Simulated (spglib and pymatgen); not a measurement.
TaRu$_{3}$: one structure

An unreduced description of a crystal follows.

```xyz
8
Lattice="3.4828 4.5528 -4.1327 -4.3082 -0.5950 0.3145 -0.6167 5.2974 1.5749" Properties=species:S:1:pos:R:3 pbc="T T T"
Ru    -2.3157     0.2691    -0.1049
Ru    -1.1224     6.7268    -1.7681
Ru    -0.4008     2.1022    -0.6344
Ru     1.2710     5.4888    -1.5533
Ru    -0.8155     4.0900    -2.5521
Ru    -2.6227     2.9059     0.6790
Ta    -0.7100     4.7529     0.1462
Ta     1.5801     2.8380    -2.3338
```

Problem. Find the space group, the conventional cell and the occupied Wyckoff positions.

Solution. Hexagonal, point group 6/mmm, Pearson symbol hP8; the primitive cell holds 8 atoms. Sites, in one of the equivalent choices of origin:

Space group P6₃/mmc (No. 194); a = b = 5.561 Å, c = 4.360 Å, α = β = 90.00°, γ = 120.00°

```csv
atom,site,symmetry,x,y,z
Ta,2d,-6m2,0.6667,0.3333,0.2500
Ru,6h,mm2,0.1659,0.3318,0.2500
```

Structure: Materials Project mp-1187258, relaxed with DFT. By spglib and pymatgen, symprec 0.01 Å.
